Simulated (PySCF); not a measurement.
Positional isomers: quinoline silyl+boryl. Gas-phase values, no solvent. One relaxed conformer stands for each flexible species; it need not be the lowest. Strings in code marks are SMILES.

Quantity: electronic energy of isomers of C9H10BNSi relative to `Bc1cc([SiH3])c2ncccc2c1`, in kcal/mol.

Level 1: B3LYP/3-21G // PBE-D3(BJ)/def2-SVP (PySCF)
Level 2: B3LYP/LANL2DZ // PBE-D3(BJ)/def2-SVP (PySCF)
Level 3: PBE/6-31G* // PBE-D3(BJ)/def2-SVP (PySCF)
Level 4: HF/3-21G // PBE-D3(BJ)/def2-SVP (PySCF)

| species | level 2 | level 3 | level 4 |
|---|---|---|---|
| `Bc1cc([SiH3])cc2cccnc12` | 4.32 | 4.50 | 5.55 |
| `Bc1cc([SiH3])cc2ncccc12` | 2.29 | 3.22 | 6.07 |
| `Bc1cc([SiH3])c2ccccc2n1` | 6.13 | 7.67 | 9.56 |
| `Bc1cc([SiH3])c2cccnc2c1` | 2.98 | 3.56 | 5.78 |
| `Bc1c([SiH3])ccc2ncccc12` | 5.28 | 5.19 | 10.1 |
| `Bc1ccc([SiH3])c2ncccc12` | 0.53 | 0.35 | 1.76 |
| `Bc1cc([SiH3])nc2ccccc12` | 4.60 | 6.56 | 8.98 |
| `Bc1cc2ccccc2nc1[SiH3]` | 3.26 | 4.83 | 6.77 |

Task: What does level 1 give for each, and how far do the other levels lie from it on average?

Result: 
- `Bc1cc([SiH3])cc2cccnc12`: 5.48
- `Bc1cc([SiH3])cc2ncccc12`: 5.27
- `Bc1cc([SiH3])c2ccccc2n1`: 8.64
- `Bc1cc([SiH3])c2cccnc2c1`: 5.46
- `Bc1c([SiH3])ccc2ncccc12`: 8.00
- `Bc1ccc([SiH3])c2ncccc12`: 0.27
- `Bc1cc([SiH3])nc2ccccc12`: 7.33
- `Bc1cc2ccccc2nc1[SiH3]`: 6.26
Mean absolute difference from level 1, which has limits of its own, over these rows (drawn at random from the members that have all these levels): level 2 2.23 kcal/mol, level 3 1.38 kcal/mol, level 4 0.98 kcal/mol.
